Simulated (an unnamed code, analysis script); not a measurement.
## Easy axis and orbital moments of CsEuCl3

Wanted: the easy axis, the anisotropy energy and the orbital moments of CsEuCl3, with the cost of each level.

Calculated with the unnamed code; PBE with U = 4.2 eV on Eu f (ortho-atomic projectors), PAW set soft_1.

### 1. Set-up

Symmetry: P4mm, No. 99, tetragonal system. The conventional cell has a = 5.588 Å, b = 5.588 Å, c = 5.619 Å, α = 90.00°, β = 90.00°, γ = 90.00°. Cs has 12 Cl at 3.95 to 3.96 Å nearest. Nearest to Eu lie 6 Cl at 2.60 to 3.02 Å. Nearest to Cl lie 2 Eu at 2.60 to 3.02 Å and 4 Cs at 3.95 Å. Cl has 2 Eu at 2.79 Å and 4 Cs at 3.96 Å nearest. Farther neighbours and most contacts between anions are not listed.

### 2. Starting state

The work starts on two spin channels, which tell the size of the moments.

The input, input.yaml:

```yaml
crystal:
  lattice:
    - [5.588, 0.0, 0.0]
    - [0.0, 5.588, 0.0]
    - [0.0, 0.0, 5.619]
  atoms:
    - { symbol: Cs, position: [0.0, 0.0, 0.0] }
    - { symbol: Eu, position: [0.5, 0.5, 0.512], spin: 7.0 }
    - { symbol: Cl, position: [0.5, 0.5, 0.974] }
    - { symbol: Cl, position: [0.0, 0.5, 0.5] }
    - { symbol: Cl, position: [0.5, 0.0, 0.5] }
magnetization:
  spin_polarized: true
kpoints:
  mp_grid: { grid: [4, 4, 4] }
hamiltonian:
  xc: pbe
  hubbard:
    projectors: ortho-atomic
    sites: [{ species: Eu, l: f, u_eff: 4.2 }]
  pseudopotentials: { kind: paw, paw: { folder: soft_1 } }
scf:
  occupations: { method: fermi_dirac, width: 0.05 }
  max_iter: 120
  convergence: { dr2_threshold: 1.0e-08 }
output:
  write_density: true
  write_potential: true
  elf: true
  volumetric_format: npy
```

The run is started by

```console
$ dft run input.yaml --threads 4 --pin off --max-ram 8192MiB --backend cpu --events-out ev --progress --plain --runs-dir out
```

Numbers of over 12 decimals in the logs are rounded to 6 here.

Log:

```text
Engine: dft, aarch64-unknown-linux-gnu
Pseudopotentials: kind: paw
Pseudopotential: Cs, paw, valence charge 9, recommended cutoff 420 eV (normal), soft_1/Cs.paw
Pseudopotential: Eu, paw, valence charge 17, recommended cutoff 420 eV (normal), soft_1/Eu.paw
Pseudopotential: Cl, paw, valence charge 7, recommended cutoff 420 eV (normal), soft_1/Cl.paw
Functional definition: PBE
  parameter kappa = 0.804
  parameter beta = 0.066725
  exchange = pbe_x(kappa = kappa, mu = beta*pi^2/3)
  correlation = pbe_c(beta = beta)
Crystal: 5 atoms, lattice volume = 175.457 Å³
Basis set: ecut = 420 eV, 3407 PW (Γ)
Bands: 37, of which v1, the nominal top of the filled ones, is band 24 counted from 1 (23 counted from 0)
Symmetry: 8 space group operations
Space group: P4mm (ITA 99), of the structure as read, at distance tolerance 5.6e-5 Å
Magnetic group: BNS 99.163 (UNI 823), of the structure as read, at distance tolerance 5.6e-5 Å
k-points: 18 of 64 (time reversal used)
Non-local potential: Cs, projectors of the file, l = 0: 3, l = 1: 2, l = 2: 2, l = 3: 2
Non-local potential: Eu, projectors of the file, l = 0: 3, l = 1: 2, l = 2: 2, l = 3: 3
Non-local potential: Cl, projectors of the file, l = 0: 2, l = 1: 2, l = 2: 1
PAW form: soft (Blöchl's): semilocal exchange-correlation on the pseudo side does not see the compensation charge
PAW one-centre angular grid: Cs, 194 points (default); XC on 64 Gauss nodes
PAW one-centre angular grid: Eu, 590 points (default); XC on 64 Gauss nodes
PAW one-centre angular grid: Cl, 110 points (default); XC on 64 Gauss nodes
Initial density: superposition of atomic densities (chi_scale 0.1, normalization cell, long waves kept (reshape's long-wave potential 0.01 eV rms))
Initial wavefunctions: pseudopotential atomic-orbital guess
Functional: x = pbe(κ = 0.804, μ = 0.219515), c = pbe(β = 0.066725)
SCF iter   1: F=—  HF=-17686.736168 eV  |F-HF|=—  |Δ(HF+E_count)|=         —  Δρ=2.31e-2 (↑2.31e-2 ↓2.22e-2)  dr2=4.18e0  dr2_m=1.06e-2  M=6.970 μB ∫|m|=7.070 μB  β_m=0.30  ethr=3.10e-3  ⟨swp⟩=7.5  Hψ=7005  notcnv=0  defer=20
preconditioner: auto → Resta (q_TF=auto, 2.191 Å⁻¹)  ε∞=3.5  [insulator: Δε(μ)=0.236 eV  Ē_g=10.893 eV  σ=0.050 eV  W_gap=0.80  n_scr=26 (ndim 8)  ℏωp=17.1 eV  f_vac=0.009  D(μ)=0.12/eV (n_scr^D=0)  ε∞_Penn≈3.5]
spin=Collinear: Resta preconditioning applied to the charge; magnetization (m = ρ↑ − ρ↓) channel mixes plain (no charge-response kernel on spin).
SCF iter   2: F=—  HF=-17686.937006 eV  |F-HF|=—  |Δ(HF+E_count)|=   2.01e-1  Δρ=1.62e-2 (↑1.62e-2 ↓1.49e-2)  dr2=2.09e0  dr2_m=5.24e-3  M=7.000 μB ∫|m|=7.081 μB  β_m=0.53  ethr=3.10e-3  ⟨swp⟩=4.1  Hψ=3325  notcnv=0  defer=10
SCF iter   3: F=—  HF=-17687.420804 eV  |F-HF|=—  |Δ(HF+E_count)|=   4.84e-1  Δρ=9.53e-3 (↑9.53e-3 ↓4.03e-3)  dr2=1.91e-1  dr2_m=5.37e-2  M=7.000 μB ∫|m|=7.061 μB  β_m=0.67  ethr=3.10e-3  ⟨swp⟩=5.4  Hψ=4649  notcnv=0  defer=2
SCF iter   4: F=—  HF=-17687.261710 eV  |F-HF|=—  |Δ(HF+E_count)|=   1.59e-1  Δρ=5.52e-3 (↑5.52e-3 ↓2.25e-3)  dr2=1.20e-1  dr2_m=5.98e-3  M=7.000 μB ∫|m|=7.084 μB  β_m=0.62  ethr=4.07e-4  ⟨swp⟩=7.1  Hψ=4030  notcnv=0  defer=6
SCF iter   5: F=—  HF=-17687.271569 eV  |F-HF|=—  |Δ(HF+E_count)|=   9.86e-3  Δρ=2.23e-3 (↑2.23e-3 ↓1.10e-3)  dr2=2.63e-2  dr2_m=8.43e-4  M=7.000 μB ∫|m|=7.084 μB  β_m=0.81  ethr=2.54e-4  ⟨swp⟩=4.9  Hψ=2830  notcnv=0  defer=7
SCF iter   6: F=—  HF=-17687.277895 eV  |F-HF|=—  |Δ(HF+E_count)|=   6.33e-3  Δρ=3.60e-4 (↑3.32e-4 ↓3.60e-4)  dr2=1.56e-3  dr2_m=5.72e-6  M=7.000 μB ∫|m|=7.083 μB  β_m=0.80  ethr=5.61e-5  ⟨swp⟩=4.4  Hψ=3149  notcnv=0  defer=3
SCF iter   7: F=—  HF=-17687.278327 eV  |F-HF|=—  |Δ(HF+E_count)|=   4.32e-4  Δρ=4.62e-4 (↑4.62e-4 ↓6.79e-5)  dr2=4.33e-4  dr2_m=8.76e-5  M=7.000 μB ∫|m|=7.084 μB  β_m=0.90  ethr=3.32e-6  ⟨swp⟩=2.8  Hψ=2805  notcnv=0  defer=1
SCF iter   8: F=—  HF=-17687.278452 eV  |F-HF|=—  |Δ(HF+E_count)|=   1.25e-4  Δρ=1.32e-4 (↑1.32e-4 ↓1.41e-5)  dr2=3.22e-5  dr2_m=7.33e-6  M=7.000 μB ∫|m|=7.084 μB  β_m=0.95  ethr=9.21e-7  ⟨swp⟩=2.6  Hψ=2563  notcnv=0
Initial density: handed on by an earlier stage of this run
iter 1 solved again at ethr=7.34e-8 eV; its pass at ethr=2.13e-6 eV (dr2=3.45e-5 eV) is discarded
SCF iter   1: F=—  HF=-17687.278454 eV  |F-HF|=—  |Δ(HF+E_count)|=         —  Δρ=1.44e-4 (↑1.44e-4 ↓1.40e-5)  dr2=3.78e-5  dr2_m=8.72e-6  M=7.000 μB ∫|m|=7.084 μB  ethr=7.34e-8  ⟨swp⟩=3.2  Hψ=12100  notcnv=0
iteration 1: the SCF starts in the orbital order of the open f shells that the search before it chose, by its bands or by converging an SCF in each of two, with that order's moments; no other order was found more than 0.2 meV higher (one found slightly lower counts as degenerate)
preconditioner: auto → Resta (q_TF=auto, 2.191 Å⁻¹)  ε∞=3.2  [insulator: Δε(μ)=2.226 eV  Ē_g=12.057 eV  σ=0.050 eV  W_gap=1.00  n_scr=26 (ndim 8)  ℏωp=17.7 eV  f_vac=0.065  D(μ)=0.00/eV (n_scr^D=0)  ε∞_Penn≈3.2]
spin=Collinear: Resta preconditioning applied to the charge; magnetization (m = ρ↑ − ρ↓) channel mixes plain (no charge-response kernel on spin).
SCF iter   2: F=—  HF=-17687.278504 eV  |F-HF|=—  |Δ(HF+E_count)|=   5.00e-5  Δρ=2.16e-4 (↑2.16e-4 ↓4.88e-5)  dr2=1.18e-4  dr2_m=1.27e-5  M=7.000 μB ∫|m|=7.085 μB  β_m=0.30  ethr=7.34e-8  ⟨swp⟩=3.1  Hψ=2706  notcnv=0
SCF iter   3: F=—  HF=-17687.278450 eV  |F-HF|=—  |Δ(HF+E_count)|=   5.38e-5  Δρ=4.10e-5 (↑4.10e-5 ↓2.17e-5)  dr2=1.05e-5  dr2_m=2.05e-7  M=7.000 μB ∫|m|=7.084 μB  β_m=0.33  ethr=7.34e-8  ⟨swp⟩=2.2  Hψ=2490  notcnv=0
SCF iter   4: F=—  HF=-17687.278447 eV  |F-HF|=—  |Δ(HF+E_count)|=   3.06e-6  Δρ=1.15e-5 (↑7.29e-6 ↓1.15e-5)  dr2=1.59e-6  dr2_m=4.08e-8  M=7.000 μB ∫|m|=7.084 μB  β_m=0.62  ethr=2.23e-8  ⟨swp⟩=2.2  Hψ=1981  notcnv=0
SCF iter   5: F=—  HF=-17687.278446 eV  |F-HF|=—  |Δ(HF+E_count)|=   8.37e-7  Δρ=3.31e-6 (↑3.31e-6 ↓1.81e-6)  dr2=7.79e-8  dr2_m=4.88e-9  M=7.000 μB ∫|m|=7.084 μB  β_m=0.81  ethr=3.38e-9  ⟨swp⟩=2.3  Hψ=2161  notcnv=0
SCF iter   6: F=—  HF=-17687.278446 eV  |F-HF|=—  |Δ(HF+E_count)|=   7.41e-9  Δρ=1.35e-6 (↑1.35e-6 ↓9.79e-7)  dr2=1.43e-8  dr2_m=2.34e-10  M=7.000 μB ∫|m|=7.084 μB  β_m=0.77  ethr=1.66e-10  ⟨swp⟩=2.0  Hψ=2133  notcnv=0
SCF iter   7: F=-17687.278446 eV  HF=-17687.278446 eV  |F-HF|=1.20e-10  |Δ(HF+E_count)|=   4.07e-9  Δρ=2.26e-7 (↑2.26e-7 ↓2.12e-7)  dr2=7.13e-10  dr2_m=4.08e-12  M=7.000 μB ∫|m|=7.084 μB  ethr=2.13e-11  ⟨swp⟩=5.7  Hψ=3865  notcnv=0
SCF 1 converged in 7 iterations: F = -17687.278446 eV  dr2 = 7.13e-10
  greatest PAW one-centre occupation: 1.001 electrons in one spin orbital (limit 2), on the Eu atom at site 1 (counted from 0), in its partial waves of l = 0
SCF converged after 15 iterations (8 of them in the search for the orbital order of the open f shells)
Magnetization: 7.0000 μB (27.0000 up, 20.0000 down)
Absolute magnetization: 7.0844 μB (∫|ρ↑−ρ↓|, with the PAW one-centre terms)
Spin contamination: 0.0071 ħ² per cell (⟨S²⟩ above its minimum at these occupations)
Per-site moments (μB) at R_I (Å): [(0.0013412, 1.631030), (6.774585, 1.070841), (-0.012663, 1.070841), (-0.011300, 1.152861), (-0.011300, 1.152861)]
Free energy (F): -17687.278446 eV
Harris-Foulkes:  -17687.278446 eV  (|F-HF|=1.20e-10)
Internal energy: -17687.278446 eV  (E = F + TS)
E sigma→0 (E₀):  -17687.278446 eV
Fermi energy:    6.252821 eV
--- Per-component energies (eV) ---
  E_band       = -202.420270
  E_kinetic    = 897.475675
  E_local      = -4025.677915  (includes V_loc(G=0)·N_el)
  E_nonlocal   = 800.146801
  E_hartree    = 1585.889283
  E_xc         = -650.632994
  E_vxc        = -660.834019  (∫ρ·V_xc dr)
  E_hubbard    = 0.118156  (on-site DFT+U / exact-exchange correction)
  E_vhub       = -14.440959  (the Hubbard potential's part of the band-sum identity)
  E_paw        = -13508.701881  (= ΣΔE_a)
  E_vpaw       = -370.868518  (= ΣTr[D̂ρ^β])
  E_aug_tail   = 0.000319  (compensation charges beyond the density's cutoff)
  E_ewald      = -2785.895888
  E_smearing   = -0.000000  (= −TS)
  E_closure    = 0.000000  (closes the sum)
  Σ components = -17687.278446   (vs F -17687.278446, Δ=0.00e0)
--- Band table (eV; the first three rows and the last of 36) ---
  k-point 0 ↑: bands = [... 20 lower, 4.8010, 4.8902, 4.8923, 4.8923, 5.0706, 5.0706, 5.0708, 7.2881, ... 9 higher]
  k-point 1 ↑: bands = [... 20 lower, 4.7976, 4.8506, 4.8506, 4.8895, 4.9497, 5.0439, 5.0439, 7.7534, ... 9 higher]
  k-point 2 ↑: bands = [... 20 lower, 4.7943, 4.8106, 4.8106, 4.8777, 4.8889, 5.0304, 5.0304, 7.8854, ... 9 higher]
  k-point 17 ↓: bands = [... 20 lower, 9.0029, 9.0283, 9.0283, 9.3537, 11.0500, 11.0563, 11.0563, 11.0933, ... 9 higher]
Occupation matrices written to <dir>
```

It took 13 s on 4 threads of Arm Neoverse V2, shared host; peak memory 0.62 GiB; 47 s of CPU time.

In the SCF lines HF is the Harris–Foulkes energy and dr2 the Hartree energy of the density residual, in eV; the loop may stop once dr2 is under the threshold and the program's other checks hold. Hψ counts applications of the Hamiltonian.

Spin moment in the atom's sphere by atom:

```
atom  spin moment in the atom's sphere (μB)
 Cs1                                   0.00
 Eu2                                   6.77
 Cl3                                  -0.01
 Cl4                                  -0.01
 Cl5                                  -0.01
```

Tables count atoms from 1; parts of the log count from 0.

The run ends ferromagnetic, with a net moment of 7 μB a cell. With one Eu atom carrying the moment, parallel order of its images is forced by the cell, not found.

Spin density in the ac plane at fractional y = 0.500, with atoms of Eu and Cl within 0.2 Å of it.

Values in e/Å³, 15 rows by 15 columns, each cell a mean:
```
 0  0  0  0  0  0  0  0  0  0  0  0  0  0  0
 0  0  0  0  0  0  0  0  0  0  0  0  0  0  0
 0  0  0  0  0  0  0  0  0  0  0  0  0  0  0
 0  0  0  0  0  0  0  0  0  0  0  0  0  0  0
 0  0  0  0  0  0  0  0  0  0  0  0  0  0  0
 0  0  0  0  0  0  1  3  2  0  0  0  0  0  0
 0  0  0  0  0  0  4 11  8  1  0  0  0  0  0
 0  0  0  0  0  0  4 12  8  2  0  0  0  0  0
 0  0  0  0  0  0  1  3  2  0  0  0  0  0  0
 0  0  0  0  0  0  0  0  0  0  0  0  0  0  0
 0  0  0  0  0  0  0  0  0  0  0  0  0  0  0
 0  0  0  0  0  0  0  0  0  0  0  0  0  0  0
 0  0  0  0  0  0  0  0  0  0  0  0  0  0  0
 0  0  0  0  0  0  0  0  0  0  0  0  0  0  0
 0  0  0  0  0  0  0  0  0  0  0  0  0  0  0
```
Columns run along a (5.6 Å), rows up along c (5.6 Å). Atoms in or near the plane, at fractional coordinates: Eu at (0.50, 0.51), Cl at (0.50, 0.97), Cl at (0.00, 0.50).

Valence density in the ac plane at fractional y = 0.500, with atoms of Eu and Cl within 0.2 Å of it. It is the smooth field of the valence electrons, not physical close to the nuclei.

Ten steps, logarithmic in the rise over the least value, from '0' (0 e/Å³) to '9' (14 e/Å³), each cell a mean:
```
000024545531000
000013555421000
000012344310000
110001222110001
321112344210123
543113677521235
454225899632355
454225899632355
553224677531245
432112344311134
211000122100012
000000111100000
000001333210000
000013455420000
000024545531000
```
Columns run along a (5.6 Å), rows up along c (5.6 Å). Atoms in or near the plane, at fractional coordinates: Eu at (0.50, 0.51), Cl at (0.50, 0.97), Cl at (0.00, 0.50).

ELF in the ac plane at fractional y = 0.500, with atoms of Eu and Cl within 0.2 Å of it. It is the smooth field of the valence electrons, not physical close to the nuclei.

Ten even steps from '_' (0.00) to '@' (0.86), each cell a mean:
```
______==%%@@%%--++@@@@##::____
______::##@@@@%%@@@@%%++..____
::..____--##%%@@%%%%++::____::
##++::____..::--::::..__..==**
@@@@**::__::==++++--..__==%%@@
@@@@@@--..++%%##%%##--..**@@@@
++%%@@==::####::==%%++::##@@##
--%%@@++::####..==%%++::%%@@++
%%@@@@==..**%%##%%##--..##@@@@
@@@@%%--__--**####==....**@@@@
%%%%++..____..::::..____--**%%
++--..____::------::..____::==
..______--##%%@@@@%%++::______
______::##@@@@@@@@@@%%++..____
______==%%@@%%++**@@@@##::____
```
Columns run along a (5.6 Å), rows up along c (5.6 Å). Atoms in or near the plane, at fractional coordinates: Eu at (0.50, 0.51), Cl at (0.50, 0.97), Cl at (0.00, 0.50).

The folder named start holds the saved collinear state.

(Continued in part 2 of 3.)

[Logs and program files are shortened in this print: banners, set-up blocks, solver, clock and traceback lines can be left out without a mark of their own.]

[Logs are printed without paths, hosts, clocks, repeated set-up lines and the standing remarks that a program may print on its own settings, such as how far it seeks lower states.]

[Hosts, paths, dates, database ids (printed as entryN), source tags and the programs' standing remarks are cut or masked in the printed files.]
